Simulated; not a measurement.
LiB+, multiplicity 2 (lowest of 2S+1 = 2, 4 at CCSD(T)/def2-TZVPP on PBE0 minima; our sources give no spin for the ground state, which may be another), most abundant isotopes (7.0160 and 11.0093 u). Constants from fifth-degree fits in 1/R to seven points on the lowest solution found; no spin–orbit coupling, no relativity up to Kr; ω_e x_e and α_e move by some per cent with the fit.

Correlated levels freeze the cores. CBS: X⁻³ extrapolation of the correlation energy, Hartree–Fock from the larger set.

Codes used: the program. Each number belongs to the level named beside it.

```tsv
level	r_e (Å)	ω_e (cm⁻¹)	ω_e x_e (cm⁻¹)	α_e (cm⁻¹)
PBE/def2-TZVPP	2.4717	330.7	6.56	0.0169
CCSD(T)/CBS(aug-cc-pVTZ, aug-cc-pVQZ)	2.4870	334.1	4.78	0.0138
```

Problem. Derive the rotational constants, the centrifugal constant, the fundamental, the zero-point energy and the force constant.

Solution. 
μ = 4.28516 u.
- PBE/def2-TZVPP: B_e = 16.8576/(μ r_e²) = 0.64391 cm⁻¹; B₀ = B_e − α_e/2 = 0.63544 cm⁻¹; D = 4B_e³/ω_e² = 9.76e-06 cm⁻¹; fundamental ω_e − 2ω_e x_e = 318 cm⁻¹; zero-point energy ω_e/2 − ω_e x_e/4 = 164 cm⁻¹; k = μ(2πcω_e)² = 27.6 N/m
- CCSD(T)/CBS(aug-cc-pVTZ, aug-cc-pVQZ): B_e = 16.8576/(μ r_e²) = 0.63602 cm⁻¹; B₀ = B_e − α_e/2 = 0.62912 cm⁻¹; D = 4B_e³/ω_e² = 9.22e-06 cm⁻¹; fundamental ω_e − 2ω_e x_e = 325 cm⁻¹; zero-point energy ω_e/2 − ω_e x_e/4 = 166 cm⁻¹; k = μ(2πcω_e)² = 28.2 N/m
